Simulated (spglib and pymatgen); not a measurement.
An unreduced description of a crystal follows.

```
CELL_PARAMETERS angstrom
     -3.51720   -10.29312     9.73708
      5.50616     0.00000     0.00000
      2.92341     6.61914     0.00000
ATOMIC_POSITIONS crystal
  Ag 0.77311 0.72334 0.41292
  Ag 0.55241 0.63454 0.52612
  Ag 0.71911 0.08014 0.81872
  Ag 0.93981 0.16894 0.70552
  O  0.47351 0.09924 0.42692
  O  0.01871 0.70424 0.80472
  O  0.59721 0.06994 0.01542
  O  0.93931 0.23924 0.35202
  O  0.44361 0.20204 0.00862
  O  0.70181 0.25444 0.41102
  O  0.79041 0.54904 0.82062
  O  0.04861 0.60144 0.22302
  O  0.40521 0.58074 0.06952
  O  0.89501 0.73354 0.21622
  O  0.23551 0.22274 0.89722
  O  0.55291 0.56424 0.87962
  O  0.25671 0.58074 0.33442
  O  0.08701 0.22274 0.16212
  P  0.38431 0.28434 0.10132
  P  0.58271 0.27614 0.08752
  P  0.90951 0.52734 0.14412
  P  0.10791 0.51914 0.13032
  Pb 0.37711 0.89124 0.61402
  Pb 0.11511 0.91224 0.61762
```

Q: What is the symmetry of this crystal? Give space group, standard cell and sites.

A: Triclinic, point group -1, Pearson symbol aP24; the primitive cell holds 24 atoms. Sites, in one of the equivalent choices of origin:

Space group P-1 (No. 2); a = 5.506 Å, b = 7.105 Å, c = 10.424 Å, α = 107.92°, β = 93.27°, γ = 111.32°

```tsv
atom	site	symmetry	x	y	z
Ag	2i	1	0.3368	0.1040	0.8063
Ag	2i	1	0.0917	0.7701	0.0270
P	2i	1	0.4905	0.3649	0.1634
P	2i	1	0.2701	0.1527	0.3618
Pb	2i	1	0.1433	0.6328	0.3690
O	2i	1	0.2188	0.9163	0.2726
O	2i	1	0.3078	0.1605	0.0443
O	2i	1	0.0264	0.2054	0.3409
O	2i	1	0.7833	0.4515	0.1489
O	2i	1	0.3805	0.5430	0.1932
O	2i	1	0.5044	0.3047	0.3025
O	2i	1	0.3870	0.2080	0.5106
```

Structure: Materials Project mp-557644, relaxed with DFT. By spglib and pymatgen, symprec 0.01 Å.
